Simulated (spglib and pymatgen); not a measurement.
Simulated powder pattern, Co Kα, λ = 1.79026 Å (kinematic, ideal powder, no thermal factors, no anomalous dispersion; the 14 strongest lines at most, above 1 %, up to 2θ = 90°):

```
2θ (°)  I/Imax (%)
------  ----------
18.28           21
20.90           16
27.34           19
31.94           77
35.73           95
37.05           17
38.06          100
38.48           46
55.46           16
59.40           45
61.01           25
65.45           29
66.77           24
78.10           20
```

### Question
Pick the candidate that matches the pattern.
(A) SrMg2, P6₃/mmc (No. 194), a = b = 6.5068 Å, c = 10.2333 Å, α = β = 90.00°, γ = 120.00°
(B) Sr2Si, Pnma (No. 62), a = 8.1075 Å, b = 5.1525 Å, c = 9.5940 Å, α = β = γ = 90.00°
(C) SrBr2, Pnma (No. 62), a = 11.3959 Å, b = 4.7375 Å, c = 7.8334 Å, α = β = γ = 90.00°
(D) SrI2, Pnma (No. 62), a = 12.5362 Å, b = 5.0155 Å, c = 8.5010 Å, α = β = γ = 90.00°

### Answer
A, SrMg2, P6₃/mmc (No. 194), a = b = 6.5068 Å, c = 10.2333 Å, α = β = 90.00°, γ = 120.00°

Other candidates: Sr2Si, DFT-relaxed, Materials Project mp-1106; SrBr2, DFT-relaxed, Materials Project mp-567744; SrI2, DFT-relaxed, Materials Project mp-568284.

Coordinates from mp-2572 of the Materials Project (computed, not measured). Worked out with spglib and pymatgen to 0.01 Å.
